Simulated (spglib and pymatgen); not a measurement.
# Rb₂CuH₄(Cl₂O)₂: one structure

The cell below is in an arbitrary setting: basis, origin, orientation and order of atoms are not standard.

```cif
data_H8Cl8Cu2O4Rb4
_chemical_formula_sum 'Cl8 Cu2 H8 O4 Rb4'
_space_group_name_H-M_alt 'P 1'
_space_group_IT_number 1
_cell_length_a 13.66939
_cell_length_b 11.23002
_cell_length_c 8.08545
_cell_angle_alpha 136.053
_cell_angle_beta 53.736
_cell_angle_gamma 91.730
loop_
_space_group_symop_operation_xyz
  'x, y, z'
loop_
_atom_site_label
_atom_site_type_symbol
_atom_site_fract_x
_atom_site_fract_y
_atom_site_fract_z
_atom_site_occupancy
Cl1 Cl 0.84039 0.29427 0.82141 1
Cl2 Cl 0.33854 0.88191 0.91090 1
Cl3 Cl 0.25460 0.46585 0.07878 1
Cl4 Cl 0.34039 0.88191 0.40905 1
Cl5 Cl 0.75275 0.88191 0.99669 1
Cl6 Cl 0.75460 0.88191 0.49484 1
Cl7 Cl 0.25275 0.46955 0.58433 1
Cl8 Cl 0.83854 0.29797 0.32696 1
Cu1 Cu 0.04657 0.88191 0.20287 1
Cu2 Cu 0.54657 0.88191 0.20287 1
H1 H 0.97336 0.02833 0.10545 1
H2 H 0.11978 0.73549 0.66619 1
H3 H 0.97336 0.02833 0.73955 1
H4 H 0.61978 0.88191 0.44671 1
H5 H 0.47336 0.88191 0.95903 1
H6 H 0.11978 0.73549 0.30029 1
H7 H 0.61978 0.88191 0.81261 1
H8 H 0.47336 0.88191 0.59313 1
O1 O 0.54657 0.88191 0.95850 1
O2 O 0.04657 0.88191 0.44724 1
O3 O 0.54657 0.88191 0.44724 1
O4 O 0.04657 0.88191 0.95850 1
Rb1 Rb 0.04657 0.38191 0.45287 1
Rb2 Rb 0.04657 0.38191 0.95287 1
Rb3 Rb 0.54657 0.38191 0.45287 1
Rb4 Rb 0.54657 0.38191 0.95287 1
```

### Question
Find the space group, the conventional cell and the occupied Wyckoff positions.

### Answer
Tetragonal, point group 4/mmm, Pearson symbol tP26; the primitive cell holds 26 atoms. Sites, in one of the equivalent choices of origin:

Space group P4₂/mnm (No. 136); a = 7.794 Å, b = 7.794 Å, c = 8.085 Å, α = 90.00°, β = 90.00°, γ = 90.00°

```
atom  site  symmetry       x       y       z
----  ----  --------  ------  ------  ------
Rb      4d      -4..  0.0000  0.5000  0.2500
Cu      2a      m.mm  0.0000  0.0000  0.0000
H       8j       ..m  0.0732  0.0732  0.3171
Cl      4g      m.2m  0.2080  0.2080  0.5000
Cl      4f      m.2m  0.2062  0.2062  0.0000
O       4e      2.mm  0.0000  0.0000  0.2444
```

Coordinates from mp-24559 of the Materials Project (computed, not measured). Analysis: spglib and pymatgen, 0.01 Å.
